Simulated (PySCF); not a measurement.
Gas-phase reaction: GaH2Cl + GaCl3 = 2 GaCl2 + H2

Method: PySCF energies plus ideal-gas RRHO corrections (1 bar). † marks an energy on the PBE0/def2-TZVP geometry and frequencies; other levels use their own. 6-31G* has spherical d functions here. Open shells (unrestricted): GaCl2 (multiplicity 2); the rest are closed-shell singlets. B3LYP is the form with VWN-RPA correlation. Ga: all electrons, no relativistic terms. GaH2Cl, GaCl2: computed as isolated molecules; such fragments, hydroxides, amides, oligomers or adducts are transient or little studied in the gas.

r2SCAN/def2-TZVP† gives ΔH°(298 K) = 184 kJ.

Q: What do LDA/def2-TZVP†, HF/6-31G*, B3LYP/6-31G* give?

A: LDA/def2-TZVP†: 220 kJ; HF/6-31G*: 155 kJ; B3LYP/6-31G*: 159 kJ. For scale, ΔH°(298 K) is 184 kJ at this level, 205 kJ at ωB97M-V/def2-TZVP†, and runs from 149 to 223 kJ over the 20 levels computed.
